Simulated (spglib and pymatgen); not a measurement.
## Y₂CI₂ in P-3m1

Space group P-3m1 (No. 164); a = b = 3.8782 Å, c = 11.0694 Å, α = β = 90.00°, γ = 120.00°

| atom | site | symmetry | x | y | z |
|---|---|---|---|---|---|
| Y | 2d | 3m. | 0.3333 | 0.6667 | 0.1183 |
| C | 1a | -3m. | 0.0000 | 0.0000 | 0.0000 |
| I | 2d | 3m. | 0.6667 | 0.3333 | 0.3130 |

Problem. What layers does a cut along (100) meet, and what is the surface unit cell?

Solution. Surface mesh 3.878 Å × 11.069 Å, angle 90.0°, area 42.93 Å². The stacking repeats (up to a lateral shift) every 3.359 Å. Layers (atoms within 0.1 Å grouped), per mesh:

| layer | height (Å) | atoms | gap to next (Å) |
|---|---|---|---|
| 1 | 0.00 | I Y | 1.12 |
| 2 | 1.12 | C | 1.12 |
| 3 | 2.24 | I Y | 1.12 |

Structure: Materials Project mp-1206803, relaxed with DFT. By spglib and pymatgen, symprec 0.01 Å.
